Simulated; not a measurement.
# Cost against accuracy: kpoints.mp_grid.grid for ScCl3 (Pm-3m, 4 atoms in the cell)

```
ScCl3
1.0
    4.81160     0.00000     0.00000
    0.00000     4.81160     0.00000
    0.00000     0.00000     4.81160
Sc Cl
1 3
Direct
  0.00000   0.00000   0.00000
  0.50000   0.00000   0.00000
  0.00000   0.00000   0.50000
  0.00000   0.50000   0.00000
```

Method: LDA (PW92), default PAW files made with PBE (plane waves).

Base settings: basis.ecutwfc = 420 eV; kpoints.mp_grid.grid = 5 5 5; hamiltonian.xc = lda; hamiltonian.pseudopotentials = {kind: paw} (the program's default PAW files); scf.occupations.method = fermi_dirac; scf.occupations.width = 0.1 eV.

Misses are taken against the tightest run, 17 17 17, which need not be fully converged itself. The energy is the free energy per atom.

The count of work is k-points × plane waves × bands × iterations; it is no time, and leaves out set-up, grids and terms that scale otherwise. 

The starting cell was generated: these elements placed on a structure prototype, without a prior relaxation; it need not be a known phase or ordering of this composition. The program's pressure includes its estimate of the finite-basis (Pulay) stress.

The runs (kpoints.mp_grid.grid): 1 1 1 | 2 2 2 | 3 3 3 | 4 4 4 | 5 5 5 | 6 6 6 | 7 7 7 | 8 8 8 | 9 9 9 | 11 11 11 | 14 14 14 | 17 17 17.

**Question.** Which is the coarsest setting among those run that, with all tighter ones, holds the energy within 10 meV/atom of the reference, and what does it save?

**Answer.** 3 3 3, off by 8.5 meV/atom; it needs 0.024 of the reference's count of work.

**Question.** Which is the coarsest setting among those run that, with all tighter ones, holds the energy within 2 meV/atom of the reference, and what does it save?

**Answer.** 4 4 4, off by 1.1 meV/atom; it needs 0.061 of the reference's count of work.

**Question.** What does the step from 1 1 1 to 2 2 2 buy?

**Answer.** It takes the miss in the energy from 2300 to 80 meV/atom, for 2.4 times the count of work.

```csv
kpoints.mp_grid.grid,energy less reference (meV/atom),pressure less reference (GPa),count of work / reference
1 1 1,2279.90,18.59,0.011
2 2 2,80.00,0.93,0.027
3 3 3,8.53,0.13,0.024
4 4 4,1.10,0.02,0.061
5 5 5,0.16,0.00,0.061
6 6 6,0.03,0.00,0.12
7 7 7,0.00,0.00,0.12
8 8 8,0.00,0.00,0.21
9 9 9,0.00,0.00,0.21
11 11 11,0.00,0.00,0.34
14 14 14,0.00,0.00,0.73
17 17 17,0.00,0.00,1.0
```

Keys are those of the program.
